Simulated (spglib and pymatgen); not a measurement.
## DyCuSi structure problem

Data:

```xyz
6
Lattice="4.1068 0.0000 0.0000 -2.0534 3.5566 0.0000 0.0000 0.0000 7.5438" Properties=species:S:1:pos:R:3 pbc="T T T"
Dy     0.0000     0.0000     3.7719
Dy     0.0000     0.0000     0.0000
Si     2.0534     1.1855     1.8859
Si     0.0000     2.3711     5.6578
Cu     0.0000     2.3711     1.8859
Cu     2.0534     1.1855     5.6578
```

**Question.** Reduce this cell to its standard setting and name the space group.

**Answer.** Hexagonal, point group 6/mmm, Pearson symbol hP6; the primitive cell holds 6 atoms. Sites, in one of the equivalent choices of origin:

Space group P6₃/mmc (No. 194); a = b = 4.107 Å, c = 7.544 Å, α = β = 90.00°, γ = 120.00°

```json
[
 {"atom": "Dy", "site": "2a", "symmetry": "-3m.", "x": "0.0000", "y": "0.0000", "z": "0.0000"},
 {"atom": "Si", "site": "2d", "symmetry": "-6m2", "x": "0.6667", "y": "0.3333", "z": "0.2500"},
 {"atom": "Cu", "site": "2c", "symmetry": "-6m2", "x": "0.3333", "y": "0.6667", "z": "0.2500"}
]
```

Coordinates from mp-5365 of the Materials Project (computed, not measured). Worked out with spglib and pymatgen to 0.01 Å.
